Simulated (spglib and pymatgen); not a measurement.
Simulated powder pattern, Cu Kα, λ = 1.54184 Å (kinematic, ideal powder, no thermal factors, no anomalous dispersion; the 14 strongest lines at most, above 1 %, up to 2θ = 90°):

| 2θ (°) | I/Imax (%) |
|---|---|
| 12.77 | 29 |
| 13.22 | 65 |
| 23.43 | 100 |
| 24.80 | 81 |
| 24.90 | 35 |
| 25.18 | 30 |
| 30.34 | 43 |
| 31.04 | 37 |
| 32.85 | 35 |
| 34.22 | 25 |
| 35.85 | 35 |
| 36.19 | 19 |
| 39.97 | 16 |
| 47.91 | 18 |

### Question
To which candidate does the pattern belong?
A) Sm2CoTe2(SO7)2, P-1 (No. 2), a = 5.3717 Å, b = 8.0247 Å, c = 8.2977 Å, α = 64.34°, β = 72.91°, γ = 86.20°
B) Dy2CoTe2(SO7)2, P-1 (No. 2), a = 5.3012 Å, b = 7.9186 Å, c = 8.2005 Å, α = 64.24°, β = 73.07°, γ = 85.71°
C) Lu2CoTe2(SO7)2, P-1 (No. 2), a = 5.4270 Å, b = 8.0756 Å, c = 8.1144 Å, α = 112.83°, β = 107.38°, γ = 96.64°
D) Yb2CoTe2(SO7)2, P-1 (No. 2), a = 5.3386 Å, b = 7.9299 Å, c = 8.2335 Å, α = 112.61°, β = 108.63°, γ = 94.35°

### Answer
C, Lu2CoTe2(SO7)2, P-1 (No. 2), a = 5.4270 Å, b = 8.0756 Å, c = 8.1144 Å, α = 112.83°, β = 107.38°, γ = 96.64°

Other candidates: Yb2CoTe2(SO7)2, DFT-relaxed, Materials Project mp-1190633; Dy2CoTe2(SO7)2, DFT-relaxed, Materials Project mp-1190177; Sm2CoTe2(SO7)2, DFT-relaxed, Materials Project mp-1190452.

Coordinates from mp-1190475 of the Materials Project (computed, not measured). (spglib and pymatgen; tolerance 0.01 Å.)
